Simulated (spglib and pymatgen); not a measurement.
Space group Cmcm (No. 63); a = 4.0339 Å, b = 16.8155 Å, c = 4.1407 Å, α = β = γ = 90.00°

| atom | site | symmetry | x | y | z |
|---|---|---|---|---|---|
| Lu | 4c | m2m | 0.0000 | 0.1103 | 0.7500 |
| Fe | 4c | m2m | 0.0000 | 0.6779 | 0.2500 |
| Ge | 4c | m2m | 0.0000 | 0.2525 | 0.2500 |
| Ge | 4c | m2m | 0.0000 | 0.5441 | 0.2500 |

Problem. Which lines does a powder of this crystal give with Cu Kα1 radiation (λ = 1.54056 Å)?

Solution. Simulated powder pattern, Cu Kα1, λ = 1.54056 Å (kinematic, ideal powder, no thermal factors, no anomalous dispersion; the 30 strongest lines at most, above 1 %, up to 2θ = 90°):

```tsv
2θ (°)	d (Å)	I/Imax (%)	hkl
21.12	4.204	5.3	(040)
23.94	3.715	13	(021)
27.21	3.274	7.0	(130)
31.39	2.848	22	(111)
31.91	2.803	6.2	(060)
34.70	2.583	37	(150)
34.91	2.568	100	(131)
38.77	2.321	30	(061)
41.15	2.192	7.7	(151)
43.68	2.070	27	(002)
44.90	2.017	25	(200)
48.53	1.874	12	(081)
51.52	1.773	4.0	(221)
54.05	1.695	14	(190)
55.10	1.665	2.8	(062)
56.14	1.637	2.7	(260)
56.95	1.616	18	(152)
59.26	1.558	3.2	(0 10 1)
60.79	1.522	16	(261)
64.44	1.445	17	(202)
68.25	1.373	8.8	(281)
69.51	1.351	10	(1 11 1)
71.92	1.312	12	(192)
74.55	1.272	11	(133)
76.19	1.249	3.7	(350)
76.31	1.247	10	(331)
76.94	1.238	4.0	(063)
77.32	1.233	2.9	(2 10 1)
79.78	1.201	3.8	(0 14 0)
89.79	1.091	3.5	(390)
```

The structure is the DFT-relaxed one (GGA, GGA+U or r2SCAN) of Materials Project entry mp-973954. Analysis: spglib and pymatgen, 0.01 Å.
